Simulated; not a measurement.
# Short convergence ladders for MgSe (R3m, 2 atoms in the cell)

```yaml
crystal:
  lattice:
    - [0.00000, 2.95409, 2.95409]
    - [2.95409, 0.00000, 2.95409]
    - [2.95409, 2.95409, 0.00000]
  atoms:
    - { symbol: Mg, position: [0.00489, 0.00489, 0.00489] }
    - { symbol: Se, position: [0.25000, 0.25000, 0.25000] }
```

Base method: PBEsol, default PAW files made with PBE (plane waves).

Base settings: basis.ecutwfc = 420 eV; kpoints.mp_grid.grid = 7 7 7; hamiltonian.xc = pbesol; hamiltonian.pseudopotentials = {kind: paw} (the program's default PAW files); scf.occupations.method = fermi_dirac; scf.occupations.width = 0.05 eV.

The count of work is k-points × plane waves × bands × iterations; it is no time. 

**The cutoff for other potential files**

Level: DFT, PBEsol, plane waves, harder PAW files (source: dft) made with PBE.

In this ladder: hamiltonian.pseudopotentials = {kind: paw, source: dft}.

The second cell is the first with its lattice scaled by 0.98.

The mesh stays at the base's, so the ladder's end is converged at best in this setting alone.

The first pressure column holds the program's estimate of the finite-basis (Pulay) stress, which hides part of the cutoff error; the other is without it.

Only quantities that move along the ladder and can be compared are tabulated.

```csv
basis.ecutwfc,free energy less the last step's (meV/atom),energy of the compressed cell less the first (meV/atom),pressure (GPa),pressure without the Pulay estimate (GPa),largest difference of a force vector from the last step's (eV/Å),count of work / last
280 eV,8625.14,72.95,0.54,-259.69,0.159,0.11
340 eV,1751.00,34.11,0.73,-67.62,0.019,0.14
435 eV,98.35,22.37,0.76,-5.20,0.002,0.21
525 eV,3.47,22.65,0.75,0.46,0.000,0.28
620 eV,0.50,22.72,0.76,0.75,0.000,0.36
745 eV,0.29,22.72,0.76,0.75,0.000,0.48
930 eV,0.14,22.71,0.76,0.75,0.000,0.65
1240 eV,0.00,22.70,0.76,0.76,0.000,1.0
```

Coarsest basis.ecutwfc that holds the pressure within 0.1 GPa of the last step, with all finer ones: 340 eV, at 0.14 of the last step's count of work; the step before is off by 0.22 GPa.

Coarsest basis.ecutwfc that holds the energy of the compressed cell less the first within 0.2 meV/atom of the last step, with all finer ones: 525 eV, at 0.28 of the last step's count of work; the step before is off by 0.34 meV/atom.

Coarsest basis.ecutwfc that holds the free energy within 2 meV/atom of the last step, with all finer ones: 620 eV, at 0.36 of the last step's count of work; the step before is off by 3.5 meV/atom.

The energy difference between the two cells stays within 1 meV/atom of the last step's from 435 eV on, the total only from 620 eV on: much of the error is common to both cells and cancels.

At the lowest cutoff the pressure without the Pulay estimate lies 260 GPa under the last step's, the usual sign of Pulay stress in an incomplete plane-wave basis.

**The density cutoff**

The second cell is the first with its lattice scaled by 0.98.

The mesh stays at the base's, so the ladder's end is converged at best in this setting alone.

Only quantities that move along the ladder and can be compared are tabulated.

```csv
basis.ecutrho_ratio,free energy less the last step's (meV/atom),energy of the compressed cell less the first (meV/atom),pressure (GPa)
2,-2.88,23.90,0.90
3,-0.02,22.83,0.77
4,-0.01,22.83,0.77
5,0.00,22.83,0.77
6,0.00,22.83,0.77
8,0.00,22.83,0.77
10,0.00,22.83,0.77
12,0.00,22.83,0.77
16,0.00,22.83,0.77
```

Coarsest basis.ecutrho_ratio that holds the pressure within 0.1 GPa of the last step, with all finer ones: 3; the step before is off by 0.14 GPa.

Coarsest basis.ecutrho_ratio that holds the free energy within 1 meV/atom of the last step, with all finer ones: 3; the step before is off by 2.9 meV/atom.

Coarsest basis.ecutrho_ratio that holds the energy of the compressed cell less the first within 0.2 meV/atom of the last step, with all finer ones: 3; the step before is off by 1.1 meV/atom.

**The relaxed cell against the cutoff**

On MgSe (F-43m, 2 atoms in the cell): atoms on their sites.

In this ladder: relax = cell and atoms.

The mesh stays at the base's, so the ladder's end is converged at best in this setting alone.

Only quantities that move along the ladder and can be compared are tabulated.

| basis.ecutwfc | relaxed volume (Å³/atom) | relaxation steps |
|---|---|---|
| 210 eV | 26.048 | 38 |
| 250 eV | 26.131 | 13 |
| 295 eV | 26.155 | 8 |
| 355 eV | 26.152 | 4 |
| 420 eV | 26.159 | 4 |
| 505 eV | 26.158 | 4 |
| 630 eV | 26.158 | 4 |
| 840 eV | 26.158 | 4 |

Coarsest basis.ecutwfc that holds the relaxed volume within 0.052 Å³/atom of the last step, with all finer ones: 250 eV; the step before is off by 0.11 Å³/atom.

At the lowest cutoff the cell relaxes to a volume 0.4 % smaller than at the highest. The program relaxes on a stress corrected for the finite basis.

On the base run: the starting cell comes from a database of computed structures (which also holds hypothetical and non-ambient phases and stackings), without a prior relaxation at this level. Its lattice was rescaled by up to half a per cent. One atom was moved a little off its site on purpose.

Keys are those of the program.
